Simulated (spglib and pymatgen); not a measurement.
Space group I4/mmm (No. 139); a = b = 3.8792 Å, c = 13.5275 Å, α = β = γ = 90.00°

```tsv
atom	site	symmetry	x	y	z
Tb	4e	4mm	0.0000	0.0000	0.3321
Bi	2a	4/mmm	0.0000	0.0000	0.0000
O	4d	-4m2	0.0000	0.5000	0.2500
```

Problem. Describe the stacking of atomic layers parallel to (101) and the surface mesh of an ideal cut.

Solution. Surface mesh 3.879 Å × 7.299 Å, angle 105.4°, area 27.30 Å². The stacking repeats (up to a lateral shift) every 3.729 Å. Layers (atoms within 0.1 Å grouped), per mesh:

| layer | height (Å) | atoms | gap to next (Å) |
|---|---|---|---|
| 1 | 0.00 | Tb | 0.31 |
| 2 | 0.31 | O | 0.93 |
| 3 | 1.24 | Bi | 0.93 |
| 4 | 2.17 | O | 0.31 |
| 5 | 2.48 | Tb | 1.25 |

Structure: Materials Project mp-1068954, relaxed with DFT. By spglib and pymatgen, symprec 0.01 Å.
